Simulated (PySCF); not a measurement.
Gas-phase reaction: 2 (CH3)2SiH2 + C4H6 (butadiene) = 2 (CH3)2Si + C4H10 (isobutane)

Method: PySCF energies plus ideal-gas RRHO corrections (1 bar). † marks an energy on the PBE0/def2-TZVP geometry and frequencies; other levels use their own. MP2 freezes the core. 6-31G* has spherical d functions here. All species are closed-shell singlets. B3LYP is the form with VWN-RPA correlation. (CH3)2Si: computed as isolated molecules; such fragments, hydroxides, amides, oligomers or adducts are transient or little studied in the gas. MP2 isn't extrapolated to the basis-set limit.

```tsv
level	ΔH°(298 K), kJ
B3LYP/6-31G*	204
B3LYP/def2-TZVP†	…
BLYP/def2-TZVP†	238
MP2/def2-SVP†	…
PBE/def2-TZVP†	216
PBE0/def2-TZVP	…
ωB97X-V/def2-TZVP†	223
```

Problem. Fill in the missing entries.

Solution. 
- B3LYP/def2-TZVP†, ΔH°(298 K), kJ: 236
- MP2/def2-SVP†, ΔH°(298 K), kJ: 214
- PBE0/def2-TZVP, ΔH°(298 K), kJ: 217
